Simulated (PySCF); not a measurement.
Gas-phase reaction: 2 GeF₂ + 3 H₂ ⇌ 2 GeH₃F + F₂

Energies from PySCF, thermal terms from the rigid-rotor harmonic-oscillator model, ideal gas at 1 bar. † marks an energy on the PBE0/def2-TZVP geometry and frequencies. MP2 and CCSD(T) freeze the core. All species are closed-shell singlets. B3LYP is the form with VWN-RPA correlation. Ge: all electrons, no relativistic terms. MP2 isn't extrapolated to the basis-set limit. CCSD(T) isn't extrapolated to the basis-set limit.

MP2/def2-SVP† gives ΔH°(298 K) = 546 kJ.

Task: What do ωB97X-V/def2-TZVP†, CCSD(T)/def2-SVP†, B3LYP/def2-TZVP† give?

Result: ωB97X-V/def2-TZVP†: 561 kJ; CCSD(T)/def2-SVP†: 522 kJ; B3LYP/def2-TZVP†: 615 kJ. For scale, ΔH°(298 K) is 546 kJ at this level, 597 kJ at ωB97M-V/def2-TZVP†, and runs from 513 to 716 kJ over the 20 levels computed.
